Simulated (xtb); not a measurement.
BrHMgS, SMILES [SH][Mg][Br]. All values are semi-empirical tight-binding results from xtb (GFN2-xTB unless named), good for trends rather than for accurate numbers. The structure is a stationary point at GFN2-xTB. One conformer was computed; it need not be the lowest.

For metal compounds this method's bond lengths and energies can be far off.

Computed properties:
The point group as xtb finds it comes out as Cs and the orbital gap is 2.21 eV. The zero-point energy is 5.4 kcal/mol and the G − E(el) at 298.15 K (modified RRHO) comes out as -13.9 kcal/mol.
